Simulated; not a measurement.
Potential energy curve for CH (cation, charge +1), singlet.

- NEVPT4(SD) = FIC NEVPT4(SD) on CASSCF(4,5)/aug-cc-pVTZ, frozen core
- UHF/aug-cc-pVTZ
- UKS-BLYP = unrestricted BLYP/aug-cc-pVTZ

Total energies in hartree (comparable only within one method and basis):

```tsv
R / Å	NEVPT4(SD)	UHF	UKS-BLYP
0.85	-37.94967	-37.85069	-38.00695
0.92	-37.98753	-37.88738	-38.04482
0.98	-38.00681	-37.90554	-38.06439
1.02	-38.01472	-37.91265	-38.07262
1.08	-38.02108	-37.91770	-38.07959
1.10	-38.02202	-37.91818	-38.08077
1.14	-38.02249	-37.91770	-38.08177
1.17	-38.02181	-37.91628	-38.08152
1.20	-38.02039	-37.91409	-38.08055
1.27	-38.01489	-37.90670	-38.07617
1.33	-38.00842	-37.89851	-38.07072
1.43	-37.99558	-37.88263	-38.05957
1.53	-37.98163	-37.86543	-38.04723
1.71	-37.95694	-37.83610	-38.02503
1.88	-37.93630	-37.82104	-38.00613
2.04	-37.92005	-37.81402	-37.99117
2.27	-37.90218	-37.80732	-37.97731
2.50	-37.89003	-37.80300	-37.97043
2.80	-37.88065	-37.79965	-37.96588
3.06	—	-37.79797	-37.96356
3.45	—	-37.79656	-37.96218
3.93	—	-37.79574	-37.96261
```

A dash means that the run gave no value there, or that the column was ended at a point which the program doubted or which failed a test of continuity chosen for this set; such a test can also cut sound points.

The scan ran from 0.85 to 4.54 Å; beyond the distances shown full CI changes its symmetry label. The unrestricted determinant behind UHF is spin-contaminated at 0.85 to 3.93 Å (<S²> up to 1.1, against 0.00 for a pure singlet). The unrestricted determinant behind UKS-BLYP is spin-contaminated at 0.85 to 3.93 Å (<S²> up to 1.0, against 0.00 for a pure singlet).
